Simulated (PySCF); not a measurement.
Ligand exchange on a metal centre used in film growth or etching (Sc F-NH2). Gas-phase values, no solvent. One relaxed conformer stands for each flexible species; it need not be the lowest.

All values below come from TPSSh-D3(BJ)/def2-TZVP // BP86-D3(BJ)/def2-SVP (PySCF). 

```csv
species,HOMO (eV),charge on the central atom (meta-Löwdin) (e)
0 of 3 F replaced by NH2,-10.08,?
1 of 3 F replaced by NH2 ([Sc(F)2(NH2)]),-6.75,?
2 of 3 F replaced by NH2 ([Sc(F)(NH2)2]),-6.21,1.29
3 of 3 F replaced by NH2 ([Sc(NH2)3]),-5.77,1.19
```

Task: Complete the blanks.

Result: 
- 0 of 3 F replaced by NH2, charge on the central atom (meta-Löwdin) (e): 1.54
- 1 of 3 F replaced by NH2 ([Sc(F)2(NH2)]), charge on the central atom (meta-Löwdin) (e): 1.40
